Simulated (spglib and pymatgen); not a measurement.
Space group Cmcm (No. 63); a = 4.008 Å, b = 13.914 Å, c = 8.877 Å, α = β = γ = 90.00°

```
atom  site  symmetry       x       y       z
----  ----  --------  ------  ------  ------
Yb      4a     2/m..  0.0000  0.0000  0.0000
Pr      4c       m2m  0.0000  0.7476  0.2500
S       8f       m..  0.0000  0.3616  0.0841
S       4c       m2m  0.0000  0.1082  0.2500
```

The cell is strained by -3 % along [111]; perpendicular directions and fractional coordinates are kept.

Q: Which space group has the crystal after this change?

A: Triclinic, point group -1 (order 2, from 8), Pearson symbol aP10. (No energy is implied.) Sites in one of the equivalent settings:

Space group P-1 (No. 2); a = 4.0011 Å, b = 7.0825 Å, c = 8.8048 Å, α = 88.44°, β = 89.58°, γ = 74.26°

| atom | site | symmetry | x | y | z |
|---|---|---|---|---|---|
| Yb | 1a | -1 | 0.0000 | 0.0000 | 0.0000 |
| Yb | 1b | -1 | 0.0000 | 0.0000 | 0.5000 |
| Pr | 2i | 1 | 0.2524 | 0.4953 | 0.7500 |
| S | 2i | 1 | 0.3616 | 0.2768 | 0.0841 |
| S | 2i | 1 | 0.3616 | 0.2768 | 0.4159 |
| S | 2i | 1 | 0.1082 | 0.7835 | 0.2500 |

The structure is the DFT-relaxed one (GGA, GGA+U or r2SCAN) of Materials Project entry mp-1079995. Worked out with spglib and pymatgen to 0.01 Å.
